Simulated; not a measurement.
The multiplicity is imposed and other spin states were not computed.

Species: [Ag(H2O)(OH)] (charge 0, multiplicity 1).

Q: Give a relaxed geometry from r2SCAN-D4/def2-SVP.

A: This is not unique; one that fits is the end point of this relaxation, one of several conformers.
Cartesian coordinates (Å) in one orientation:
```xyz
6

Ag    -0.079     0.243     0.055
O      0.345     0.877    -1.988
H      1.272     1.124    -2.118
H      0.170     0.183    -2.639
O     -0.363    -0.430     1.885
H     -1.055     0.126     2.272
```
